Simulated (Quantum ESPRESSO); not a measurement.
Band structure of BaMg14Zn (P1, 16 atoms in the cell).

```
BaMg14Zn
1.0
    6.60009     0.00000     0.00000
   -3.30004     5.71585     0.00000
    0.00000     0.00000    10.51518
Ba Mg Zn
1 14 1
Direct
  0.00489   0.00222   0.49716
  0.98644   0.49486   0.99856
  0.51241   0.01192   0.00400
  0.50149   0.48698   0.00229
  0.02564   0.51367   0.50138
  0.48749   0.98146   0.50217
  0.49548   0.50854   0.50079
  0.17313   0.83140   0.23027
  0.66800   0.83333   0.77183
  0.17720   0.34621   0.22496
  0.17296   0.82938   0.76854
  0.65662   0.82628   0.23100
  0.15984   0.33855   0.76958
  0.65992   0.33048   0.25604
  0.65688   0.33359   0.74323
  0.99494   0.99778   0.99821
```

Level of theory: PBEsol, SSSP 1.1.2 efficiency (PBE) pseudopotentials (plane waves; Quantum ESPRESSO).

Settings: ecutwfc = 50 Ry; ecutrho = 400 Ry; occupations = smearing; smearing = gaussian; degauss = 0.0073499 Ry; input_dft = pbesol; K_POINTS = automatic 3 3 2 0 0 0; nbnd = 41; conv_thr = 1e-10 Ry; mixing_beta = 0.3.

The starting cell comes from a database of computed structures (which also holds hypothetical and non-ambient phases and stackings), without a prior relaxation at this level. Its atoms were displaced at random from the sites of space group no. 187.

Levels in eV from the Fermi level, bands 26 to 33:
```
point     26     27     28     29     30     31     32     33
-----  -----  -----  -----  -----  -----  -----  -----  -----
Γ      -1.05  -1.02  -0.89  -0.88  -0.80  -0.79  -0.65  -0.24
M      -0.62  -0.23   0.08   0.19   0.29   0.87   1.01   1.29
K      -0.37  -0.30  -0.25   0.02   0.09   0.11   0.64   0.74
A      -1.71  -0.99  -0.59  -0.56   0.09   0.10   0.34   0.36
L      -0.64  -0.44   0.06   0.13   0.48   1.14   1.17   1.21
H      -0.45  -0.37  -0.29  -0.08   0.03   0.14   1.52   1.57
```

Bands cross the Fermi level along this path, so the cell is metallic at this level.
